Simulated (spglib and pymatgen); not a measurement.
**YbCuSi in P6₃/mmc**

Space group P6₃/mmc (No. 194); a = 4.083 Å, b = 4.083 Å, c = 8.067 Å, α = 90.00°, β = 90.00°, γ = 120.00°

```tsv
atom	site	symmetry	x	y	z
Yb	2a	-3m.	0.0000	0.0000	0.0000
Si	2c	-6m2	0.3333	0.6667	0.2500
Cu	2d	-6m2	0.6667	0.3333	0.2500
```

### Question
Decompose the zone-centre vibrations into irreducible representations and say which are IR or Raman active.

### Answer
Point group 6/mmm, 6 atoms in the primitive cell, 18 modes. Γ = 2B1g + 2E2g + 3A2u + B2u + 3E1u + E2u. Acoustic: A2u + E1u. IR active: 2A2u + 2E1u. Raman active: 2E2g. Silent: 2B1g + B2u + E2u. (Labels as in phonopy's character tables, standard setting.)

### Question
State what symmetry allows for the dielectric, piezoelectric and elastic tensors.

### Answer
- Point group = 6/mmm
- Centre of inversion = yes
- Chiral (Sohncke) group = no
- Spontaneous polarisation = forbidden
- Dielectric tensor = 2 independent; non-zero ε11, ε22, ε33
- Piezoelectric tensor = all zero
- Elastic tensor = 5 independent; non-zero C11, C12, C13, C22, C23, C33, C44, C55, C66

(Cartesian frame: a along x, b in the xy plane; Voigt indices.)

Structure: Materials Project mp-8124, relaxed with DFT. (spglib and pymatgen; tolerance 0.01 Å.)
